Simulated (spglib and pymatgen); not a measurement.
**Ti4Ni4Ge7: one structure**

```cif
data_Ge28Ni16Ti16
_chemical_formula_sum 'Ti16 Ni16 Ge28'
_space_group_name_H-M_alt 'I4/mmm'
_space_group_IT_number 139
_space_group_name_Hall '-I 4 2'
_cell_length_a 12.97357
_cell_length_b 12.97357
_cell_length_c 5.12313
_cell_angle_alpha 90.000
_cell_angle_beta 90.000
_cell_angle_gamma 90.000
loop_
_atom_site_label
_atom_site_type_symbol
_atom_site_symmetry_multiplicity
_atom_site_Wyckoff_symbol
_atom_site_fract_x
_atom_site_fract_y
_atom_site_fract_z
_atom_site_occupancy
Ti1 Ti 8 h 0.13500 0.13500 0.00000 1
Ti2 Ti 8 j 0.00000 0.18934 0.50000 1
Ni1 Ni 16 k 0.14970 0.35030 0.25000 1
Ge1 Ge 8 j 0.09580 0.50000 0.00000 1
Ge2 Ge 4 e 0.00000 0.00000 0.24904 1
Ge3 Ge 8 h 0.29899 0.29899 0.00000 1
Ge4 Ge 8 i 0.00000 0.27978 0.00000 1
```

Problem. List the strongest reflections for Co Kα radiation (λ = 1.79026 Å).

Solution. Simulated powder pattern, Co Kα, λ = 1.79026 Å (kinematic, ideal powder, no thermal factors, no anomalous dispersion; the 30 strongest lines at most, above 1 %, up to 2θ = 90°):

```json
[
 {"2θ (°)": "11.20", "d (Å)": "9.174", "I/Imax (%)": "23", "hkl": "(110)"},
 {"2θ (°)": "25.21", "d (Å)": "4.103", "I/Imax (%)": "11", "hkl": "(310)"},
 {"2θ (°)": "35.40", "d (Å)": "2.945", "I/Imax (%)": "8.2", "hkl": "(321)"},
 {"2θ (°)": "39.01", "d (Å)": "2.681", "I/Imax (%)": "3.6", "hkl": "(411)"},
 {"2θ (°)": "40.91", "d (Å)": "2.562", "I/Imax (%)": "9.1", "hkl": "(002)"},
 {"2θ (°)": "41.20", "d (Å)": "2.544", "I/Imax (%)": "3.4", "hkl": "(510)"},
 {"2θ (°)": "45.50", "d (Å)": "2.315", "I/Imax (%)": "100", "hkl": "(501)+(431)"},
 {"2θ (°)": "45.95", "d (Å)": "2.293", "I/Imax (%)": "18", "hkl": "(440)"},
 {"2θ (°)": "47.19", "d (Å)": "2.236", "I/Imax (%)": "6.0", "hkl": "(222)"},
 {"2θ (°)": "48.48", "d (Å)": "2.180", "I/Imax (%)": "6.3", "hkl": "(521)"},
 {"2θ (°)": "48.66", "d (Å)": "2.173", "I/Imax (%)": "59", "hkl": "(312)"},
 {"2θ (°)": "48.91", "d (Å)": "2.162", "I/Imax (%)": "28", "hkl": "(600)"},
 {"2θ (°)": "51.75", "d (Å)": "2.051", "I/Imax (%)": "5.9", "hkl": "(620)"},
 {"2θ (°)": "52.88", "d (Å)": "2.010", "I/Imax (%)": "16", "hkl": "(402)"},
 {"2θ (°)": "54.24", "d (Å)": "1.964", "I/Imax (%)": "21", "hkl": "(332)"},
 {"2θ (°)": "55.57", "d (Å)": "1.920", "I/Imax (%)": "19", "hkl": "(422)"},
 {"2θ (°)": "58.40", "d (Å)": "1.835", "I/Imax (%)": "9.1", "hkl": "(550)+(710)"},
 {"2θ (°)": "59.67", "d (Å)": "1.799", "I/Imax (%)": "4.2", "hkl": "(640)"},
 {"2θ (°)": "61.81", "d (Å)": "1.743", "I/Imax (%)": "5.9", "hkl": "(701)"},
 {"2θ (°)": "63.40", "d (Å)": "1.704", "I/Imax (%)": "21", "hkl": "(730)"},
 {"2θ (°)": "67.00", "d (Å)": "1.622", "I/Imax (%)": "3.7", "hkl": "(800)"},
 {"2θ (°)": "67.98", "d (Å)": "1.601", "I/Imax (%)": "7.0", "hkl": "(622)"},
 {"2θ (°)": "69.01", "d (Å)": "1.580", "I/Imax (%)": "8.9", "hkl": "(651)"},
 {"2θ (°)": "71.33", "d (Å)": "1.535", "I/Imax (%)": "6.6", "hkl": "(811)+(741)"},
 {"2θ (°)": "73.76", "d (Å)": "1.492", "I/Imax (%)": "4.8", "hkl": "(552)+(712)"},
 {"2θ (°)": "77.73", "d (Å)": "1.426", "I/Imax (%)": "20", "hkl": "(503)+(433)"},
 {"2θ (°)": "78.26", "d (Å)": "1.418", "I/Imax (%)": "3.2", "hkl": "(732)"},
 {"2θ (°)": "81.77", "d (Å)": "1.368", "I/Imax (%)": "3.1", "hkl": "(930)"},
 {"2θ (°)": "85.97", "d (Å)": "1.313", "I/Imax (%)": "6.2", "hkl": "(662)"},
 {"2θ (°)": "88.68", "d (Å)": "1.281", "I/Imax (%)": "10", "hkl": "(004)"}
]
```

Structure: Materials Project mp-1193680, relaxed with DFT. Analysis: spglib and pymatgen, 0.01 Å.
